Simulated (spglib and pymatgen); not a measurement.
Film: Er3(FeGe)4, Immm (No. 71), a = 4.1796 Å, b = 6.7128 Å, c = 13.4965 Å, α = β = γ = 90.00°.

Substrate: SrTiO3, Pm-3m (No. 221), a = b = c = 3.9127 Å, α = β = γ = 90.00°; face (001).

Q: How well do low-index faces of Er3(FeGe)4 match SrTiO3 (001)? Give a small common cell within about 3 % in length and 1 % in angle.

A: This is not unique; one that fits is lattice matching after Zur and McGill, cells up to 250 Å², about 3 % in length and 1 % in angle, strain as put on the film; geometry alone, chemistry at the interface ignored.

```csv
film face,film meshes,substrate meshes,area (Å²),side 1 (Å),side 2 (Å),angle (°),strain 1 (%),strain 2 (%)
(100),none,–,–,–,–,–,–,–
(010),none,–,–,–,–,–,–,–
(001),none,–,–,–,–,–,–,–
(110),4,14,214.3,7.83,27.39,90.0,+0.1,+0.3
```

SrTiO3: The structure is the DFT-relaxed one (GGA, GGA+U or r2SCAN) of Materials Project entry mp-5229.

The structure is the DFT-relaxed one (GGA, GGA+U or r2SCAN) of Materials Project entry mp-1103481. By spglib and pymatgen, symprec 0.01 Å.
